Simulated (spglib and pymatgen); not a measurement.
Simulated powder pattern, Fe Kα, λ = 1.93735 Å (kinematic, ideal powder, no thermal factors, no anomalous dispersion; the 14 strongest lines at most, above 1 %, up to 2θ = 90°):

| 2θ (°) | I/Imax (%) |
|---|---|
| 25.60 | 89 |
| 28.01 | 31 |
| 28.20 | 81 |
| 30.25 | 83 |
| 30.77 | 100 |
| 34.29 | 63 |
| 34.86 | 54 |
| 37.72 | 42 |
| 39.13 | 57 |
| 42.09 | 29 |
| 42.25 | 29 |
| 42.57 | 32 |
| 67.47 | 28 |
| 68.73 | 46 |

### Question
Which structure gives this pattern?
A. Cs2MoS4, Pnma (No. 62), a = 10.1921 Å, b = 7.3025 Å, c = 12.9340 Å, α = β = γ = 90.00°
B. Cs2Mn3S4, Ibam (No. 72), a = 6.0833 Å, b = 11.6128 Å, c = 14.1715 Å, α = β = γ = 90.00°
C. Ag(Mo3S4)2, R-3, hexagonal axes (No. 148), a = b = 9.4097 Å, c = 10.9045 Å, α = β = 90.00°, γ = 120.00°
D. Cs2Co3S4, Ibam (No. 72), a = 5.4137 Å, b = 10.8922 Å, c = 13.6141 Å, α = β = γ = 90.00°

### Answer
A, Cs2MoS4, Pnma (No. 62), a = 10.1921 Å, b = 7.3025 Å, c = 12.9340 Å, α = β = γ = 90.00°

Other candidates: Cs2Co3S4, DFT-relaxed, Materials Project mp-558911; Cs2Mn3S4, DFT-relaxed, Materials Project mp-2884; Ag(Mo3S4)2, DFT-relaxed, Materials Project mp-35109.

Structure: Materials Project mp-560635, relaxed with DFT. By spglib and pymatgen, symprec 0.01 Å.
